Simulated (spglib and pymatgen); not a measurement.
MgCo$_{2}$: hexagonal, a = 4.8072 Å, b = 4.8072 Å, c = 7.8604 Å, α = 90.00°, β = 90.00°, γ = 120.00°.

Task: Give the spacings of the planes (011) and (-2 1 3) and the angle between them.

Result: d(011) = 3.679 Å, d(-2 1 3) = 1.771 Å, angle between normals 71.6°; both lie in the zone [1 -1 1].

Task: Give the spacings of the planes (2 1 -2) and (0 -1 2) and the angle between them.

Result: d(2 1 -2) = 1.461 Å, d(0 -1 2) = 2.858 Å, angle between normals 138.8°; both lie in the zone [0 -2 -1].

Task: Compute d for (332) and (3 -2 0) and their interplanar angle.

Result: d(332) = 0.785 Å, d(3 -2 0) = 1.574 Å, angle between normals 71.3°; both lie in the zone [4 6 -15].

The structure is the DFT-relaxed one (GGA, GGA+U or r2SCAN) of Materials Project entry mp-864931. (spglib and pymatgen; tolerance 0.01 Å.)
